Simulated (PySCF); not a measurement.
HfOCl2, SMILES [Cl][Hf](=[O])[Cl], multiplicity 1.

Geometry: B3LYP-D3(BJ)/def2-SVP. The multiplicity is an assumed one; other spin states were not compared. The def2 effective core potentials stand for the cores of Hf; spin–orbit coupling is left out.

The numbers are results of PBE/def2-TZVPD in PySCF, not measurements.

Isolated molecule, no solvent.

Computed frontier levels, gap, dipole moment and polarisability:
| Quantity | Result |
|---|---|
| highest occupied level | -7.37 eV |
| lowest empty level | -4.35 eV |
| orbital gap | 3.02 eV |
| dipole moment | 0.886 e·Å |
| quadrupole, principal values (traceless, Buckingham form, about the centre of nuclear charge) | -9.11, -5.37, 14.48 D·Å |
| mean static polarisability | 71.6 bohr³ (10.60 Å³) |
| polarisability, principal values | 52.6, 75.5, 86.6 bohr³ |
